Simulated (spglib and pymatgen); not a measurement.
# Ce$_{2}$In$_{8}$Rh in P4/mmm

Space group P4/mmm (No. 123); a = 4.7051 Å, b = 4.7051 Å, c = 12.2248 Å, α = 90.00°, β = 90.00°, γ = 90.00°

```
atom  site  symmetry       x       y       z
----  ----  --------  ------  ------  ------
Ce      2g       4mm  0.0000  0.0000  0.3075
In      4i      2mm.  0.0000  0.5000  0.1203
In      2h       4mm  0.5000  0.5000  0.3069
In      2e      mmm.  0.0000  0.5000  0.5000
Rh      1a     4/mmm  0.0000  0.0000  0.0000
```

Problem. Describe the stacking of atomic layers parallel to (100) and the surface mesh of an ideal cut.

Solution. Surface mesh 4.705 Å × 12.225 Å, angle 90.0°, area 57.52 Å². The stacking repeats (up to a lateral shift) every 4.705 Å. Layers (atoms within 0.1 Å grouped), per mesh:

| layer | height (Å) | atoms | gap to next (Å) |
|---|---|---|---|
| 1 | 0.00 | In5 | 2.35 |
| 2 | 2.35 | Ce2 In3 Rh | 2.35 |

The structure is the DFT-relaxed one (GGA, GGA+U or r2SCAN) of Materials Project entry mp-1206465. By spglib and pymatgen, symprec 0.01 Å.
